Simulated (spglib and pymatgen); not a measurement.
# La₂Os₂I: a form to analyse

A powder of La2Os2I is hexagonal.

Simulated powder pattern, Cu Kα, λ = 1.54184 Å (kinematic, ideal powder, no thermal factors, no anomalous dispersion; the 18 strongest lines at most, above 1 %, up to 2θ = 90°):

| 2θ (°) | I/Imax (%) |
|---|---|
| 9.79 | 89 |
| 19.65 | 14 |
| 24.25 | 7.5 |
| 28.04 | 11 |
| 31.00 | 100 |
| 38.33 | 20 |
| 39.90 | 15 |
| 41.74 | 55 |
| 42.98 | 17 |
| 46.53 | 9.4 |
| 52.89 | 22 |
| 57.95 | 6.0 |
| 59.11 | 29 |
| 67.52 | 10 |
| 69.54 | 20 |
| 73.93 | 5.9 |
| 76.20 | 9.6 |
| 89.67 | 9.9 |

Q: Index the lines and give the lattice centring and cell parameters.

A: Centring P, a = 4.328 Å, b = 4.328 Å, c = 18.075 Å, α = 90.00°, β = 90.00°, γ = 120.00°. Lines: 9.79° (0002), 19.65° (0004), 24.25° (1 0 -1 1), 28.04° (1 0 -1 3), 31.00° (1 0 -1 4), 38.33° (1 0 -1 6), 39.90° (0008), 41.74° (1 1 -2 0), 42.98° (1 1 -2 2), 46.53° (1 1 -2 4), 52.89° (2 0 -2 4), 57.95° (2 0 -2 6), 59.11° (1 1 -2 8), 67.52° (1 1 -2 10), 69.54° (2 1 -3 4), 73.93° (2 1 -3 6), 76.20° (3 0 -3 0), 89.67° (3 0 -3 8). The structure behind the pattern has space group P6₃/mmc (No. 194); the lines alone need not fix it.

The structure is the DFT-relaxed one (GGA, GGA+U or r2SCAN) of Materials Project entry mp-1205536. Worked out with spglib and pymatgen to 0.01 Å.
